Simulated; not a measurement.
Input (CCSD(T)/cc-pV(T+d)Z):
A basis named .json is the Basis Set Exchange file of that set.

Input for the program:
```yaml
crystal:
  periodic: [false, false, false]
  atoms:
    - {symbol: C, position_ang: [-1.73209992, -0.03807944, 0.20717380]}
    - {symbol: C, position_ang: [-0.41943778, -0.00922115, 0.05016831]}
    - {symbol: Cl, position_ang: [0.55798338, -1.43856173, 0.04393521]}
    - {symbol: Cl, position_ang: [0.46903202, 1.46114021, -0.16677494]}
    - {symbol: H, position_ang: [-2.30348914, 0.87811506, 0.20466772]}
    - {symbol: H, position_ang: [-2.24654642, -0.97814555, 0.33955502]}
basis:
  gaussian:
    orbitals: cc-pV_T+d_Z.json
magnetization: {spin_polarized: false}
correlation: {method: ccsd_t, electrons: outside_noble_gas}
```

Output:

```
Functional definition: HF
integrals: 0.47 GiB planned
983 factors; integrals over basis functions are off by at most 8.2e-4 eV
mean field: 0.69 GiB planned
mean field evaluation 1: about -27097.9935 eV, gradient 2.9e1 eV
mean field evaluation 2: about -27098.2634 eV, gradient 2.9e1 eV
mean field evaluation 4: about -27100.6254 eV, gradient 3.5e0 eV
mean field evaluation 8: about -27100.7023 eV, gradient 5.3e-1 eV
mean field evaluation 16: about -27097.9904 eV, gradient 2.9e1 eV
mean field -27100.70393465 eV, -995.9325000816 hartree, gradient 1.9e-6 eV, S^2 0.000000; 0 other end points of the search recorded, 0 dependent functions left out; unrestricted orbitals would lower it
12 core orbitals not correlated
reference -27100.70393465 eV, -995.9325000816 hartree; 12, 12 occupied and 142, 142 virtual orbitals, 983 factors
second order -19.06819097 eV of doubles, -0.00000000 eV of singles
coupled cluster: 0.87 GiB planned
cycle   1  -19.57187355 eV  change   -5.0e-1 eV  update   9.4e-2
cycle   2  -20.06075212 eV  change   -4.9e-1 eV  update   2.9e-2
cycle   3  -20.16511585 eV  change   -1.0e-1 eV  update   1.3e-2
cycle   4  -20.15850344 eV  change    6.6e-3 eV  update   3.4e-3
cycle   5  -20.15937170 eV  change   -8.7e-4 eV  update   1.4e-3
cycle   6  -20.15939961 eV  change   -2.8e-5 eV  update   3.1e-4
cycle   7  -20.15937361 eV  change    2.6e-5 eV  update   1.5e-4
cycle   8  -20.15936308 eV  change    1.1e-5 eV  update   4.9e-5
cycle   9  -20.15936053 eV  change    2.6e-6 eV  update   2.1e-5
perturbative correction -0.97071797 eV, -0.0356732276 hartree
Total energy: -27121.83401315 eV, -996.7090161439 hartree
```
